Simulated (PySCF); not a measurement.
Gas-phase reaction: Al(OH)3 + 2 Cl2 → AlCl2OH + 2 O + 2 HCl

Energies from PySCF, thermal terms from the rigid-rotor harmonic-oscillator model, ideal gas at 1 bar. † marks an energy on the PBE0/def2-TZVP geometry and frequencies; other levels use their own. MP2 freezes the core. 6-31G* has spherical d functions here. Open shells (unrestricted): O (multiplicity 3); the rest are closed-shell singlets. Spin-orbit splitting is ignored; it lowers the true energy and changes the entropy of O. B3LYP is the form with VWN-RPA correlation. Al(OH)3, AlCl2OH: computed as isolated molecules; such fragments, hydroxides, amides, oligomers or adducts are transient or little studied in the gas. MP2 isn't extrapolated to the basis-set limit.

```csv
level,"ΔH°(298 K), kJ"
B3LYP/6-31G*,?
B3LYP/def2-TZVP†,?
HF/6-31G*,6
MP2/def2-SVP†,451
PBE0/def2-QZVP†,?
PBE0/def2-SVP†,?
r2SCAN/def2-TZVP†,556
LDA/def2-TZVP†,830
ωB97M-V/def2-TZVP†,565
```

Task: Some entries are withheld; supply them.

Result: 
- B3LYP/6-31G*, ΔH°(298 K), kJ: 494
- B3LYP/def2-TZVP†, ΔH°(298 K), kJ: 558
- PBE0/def2-QZVP†, ΔH°(298 K), kJ: 560
- PBE0/def2-SVP†, ΔH°(298 K), kJ: 489
